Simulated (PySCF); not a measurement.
Gas-phase reaction: 3 C2F6 + 3 Cl2 ⇌ 4 CF4 + 2 CCl3F

Computed with PySCF and rigid-rotor harmonic-oscillator thermochemistry at 1 bar. † marks an energy on the PBE0/def2-TZVP geometry and frequencies; other levels use their own. 6-31G* has spherical d functions here. All species are closed-shell singlets. B3LYP is the form with VWN-RPA correlation.

ωB97X-V/def2-TZVP† gives ΔH°(298 K) = -282 kJ.

What do r2SCAN/def2-TZVP†, B3LYP/6-31G*, M06-2X/def2-TZVP† give?

r2SCAN/def2-TZVP†: -298 kJ; B3LYP/6-31G*: -274 kJ; M06-2X/def2-TZVP†: -276 kJ. For scale, ΔH°(298 K) is -282 kJ at this level, -282 kJ at ωB97M-V/def2-TZVP†, and runs from -393 to -244 kJ over the 19 levels computed.
